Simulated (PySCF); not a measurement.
Gas-phase reaction: Cl2 + 2 H2O ⇌ 2 HCl + H2O2

Energies from PySCF, thermal terms from the rigid-rotor harmonic-oscillator model, ideal gas at 1 bar. 'Table' is the NASA 1993 thermochemical table (part measured, part estimated). 6-31G* has spherical d functions here. All species are closed-shell singlets. B3LYP is the form with VWN-RPA correlation.

HF/6-31G* gives ΔH°(298 K) = 118.5 kJ.

Task: What does B3LYP/6-31G* give, and where does the table lie?

Result: B3LYP/6-31G*: 101.1 kJ. Table: 162.7 kJ.
